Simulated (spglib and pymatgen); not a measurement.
# Ce2Mg17 structure problem

Space group P6₃/mmc (No. 194); a = b = 10.3190 Å, c = 10.1565 Å, α = β = 90.00°, γ = 120.00°

```csv
atom,site,symmetry,x,y,z
Ce,2b,-6m2,0.0000,0.0000,0.2500
Ce,2d,-6m2,0.6667,0.3333,0.2500
Mg,6g,.2/m.,0.5000,0.5000,0.5000
Mg,12k,.m.,0.3305,0.1652,0.0021
Mg,12j,m..,0.0049,0.3378,0.2500
Mg,4f,3m.,0.3333,0.6667,0.1053
```

**Question.** List the strongest reflections for neutron radiation (λ = 1.5401 Å).

**Answer.** Simulated powder pattern, neutron, λ = 1.5401 Å (kinematic, ideal powder, no thermal factors, coherent scattering alone; the 30 strongest lines at most, above 1 %, up to 2θ = 90°):

```csv
2θ (°),I/Imax (%),hkl
17.17,8.8,(1 1 -2 0)
28.15,6.9,(1 0 -1 3)
29.96,29,(3 0 -3 0)
33.16,7.8,(2 0 -2 3)
34.73,46,(2 2 -4 0)
34.88,100,(3 0 -3 2)
35.31,35,(0004)
37.57,9.0,(2 1 -3 3)
39.12,87,(2 2 -4 2)
39.51,27,(1 1 -2 4)
50.37,18,(2 2 -4 4)
52.09,6.4,(3 2 -5 3)
53.20,10,(3 3 -6 0)
56.42,43,(3 3 -6 2)
59.72,26,(4 1 -5 4)
62.26,62,(6 0 -6 0)
63.10,51,(3 0 -3 6)
65.93,25,(2 2 -4 6)
73.31,14,(4 4 -8 0)
73.65,63,(6 0 -6 4)
74.08,5.6,(4 1 -5 6)
74.68,15,(0008)
76.04,31,(4 4 -8 2)
76.30,19,(5 2 -7 4)
79.33,38,(3 3 -6 6)
82.50,8.6,(3 0 -3 8)
84.07,8.9,(4 4 -8 4)
85.07,19,(2 2 -4 8)
86.31,11,(6 3 -9 0)
88.94,48,(6 3 -9 2)
```

Coordinates from mp-680564 of the Materials Project (computed, not measured). Worked out with spglib and pymatgen to 0.01 Å.
